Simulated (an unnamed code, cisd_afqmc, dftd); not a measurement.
Reaction: C2H2Cl2 (SMILES Cl/C=C/Cl) → C2H2Cl2 (SMILES C=C(Cl)Cl)
Each species at its own B3LYP-D3(BJ)/def2-TZVP minimum (unnamed code).

Quantity: isomerisation energy (enthalpy at 298 K, B3LYP-D3(BJ) rigid-rotor harmonic-oscillator terms), in kJ/mol. Open shells are spin-unrestricted; no spin-orbit coupling. Correlated methods leave the cores frozen. Rows without X2C or -DK are non-relativistic. The Monte Carlo rows (phaseless AFQMC, CISD trial, step 0.005/hartree) carry one-sigma bars that omit the constraint's bias. Outlying blocks are dropped, and bars are widened where a walk drifts. Over all cases where full CI ran beside it in this data, AFQMC minus full CI had a median of +0.1 mEh and passed +0.4 mEh in a tenth of the cases. CBS(X,Y): correlation extrapolated as X^-3, Hartree-Fock from the larger set. A bracket is a step between two methods taken in the basis named. Functionals run without relativity, which enters their misses. Double hybrids freeze cores in their MP2 part. '+ core + X2C': CCSD(T) terms for core correlation (cc-pwCVTZ, 1s frozen past Ne) and scalar relativity (cc-pVTZ-DK). The restricted determinant of C2H2Cl2 (Cl/C=C/Cl, singlet) is unstable towards broken spin symmetry in at least one set run. The restricted determinant of C2H2Cl2 (C=C(Cl)Cl, singlet) is unstable towards broken spin symmetry in at least one set run.

From measured enthalpies of formation at 298 K: -0.5 kcal/mol (CRC Handbook, as tabulated in the package chemicals). The calculations leave out spin-orbit terms.

```
level                                                                                        program  isomerisation energy (kJ/mol)  error against that value
------------------------------------------------------------------------------------  --------------  -----------------------------  ------------------------
HF/cc-pV(T+d)Z                                                                               unnamed                            8.8                      11.0
PBE0-D3(BJ)/def2-TZVPD                                                               unnamed + dftd3                            2.7                       4.9
PBE0/def2-TZVPD                                                                              unnamed                            3.4                       5.6
B2PLYP-D4/def2-TZVPD                                                                 unnamed + dftd4                            1.8                       4.0
CCSDT(Q)/cc-pV(D+d)Z                                                                         unnamed                            3.5                       5.7
AFQMC/CISD/cc-pV(T+d)Z                                                                    cisd_afqmc                      3.5 ± 1.5                       5.7
CCSD(T)/CBS(cc-pV(T+d)Z,cc-pV(Q+d)Z) + [CCSDT(Q) - CCSD(T)]/cc-pV(D+d)Z + core + X2C         unnamed                            1.3                       3.5
```
